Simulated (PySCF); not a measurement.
Gas-phase reaction: 2 C2F5 + 2 CF4 ⇌ 3 C2F6

Method: PySCF energies plus ideal-gas RRHO corrections (1 bar). † marks an energy on the PBE0/def2-TZVP geometry and frequencies; other levels use their own. 6-31G* has spherical d functions here. Open shells (unrestricted): C2F5 (multiplicity 2); the rest are closed-shell singlets. B3LYP is the form with VWN-RPA correlation. C2F5: computed as isolated molecules; such fragments, hydroxides, amides, oligomers or adducts are transient or little studied in the gas. The harmonic model lacks anharmonicity and excited electronic states, which grow with temperature; levels with a mode under 35 cm⁻¹ are left out. Internal rotation in C2F5, C2F6 is treated as a harmonic vibration of one conformer, which makes the entropy rough.

ΔH° and ΔS° at 298 K: B3LYP/def2-TZVP† -320 kJ, -209 J/K; HF/6-31G* -262 kJ, -213 J/K; HF/def2-TZVP† -239 kJ, -209 J/K.

### Question
With the heat capacities included, give log10 K (1 bar) at 1200, 1400, 1600, 1800, 2000 K from B3LYP/def2-TZVP†, HF/6-31G*, HF/def2-TZVP†.

### Answer
| T (K) | B3LYP/def2-TZVP† | HF/6-31G* | HF/def2-TZVP† |
|---|---|---|---|
| 1200 | 3.3 | 0.6 | -0.2 |
| 1400 | 1.4 | -0.9 | -1.6 |
| 1600 | 0.0 | -2.1 | -2.6 |
| 1800 | -1.1 | -3.0 | -3.4 |
| 2000 | -1.9 | -3.7 | -4.0 |
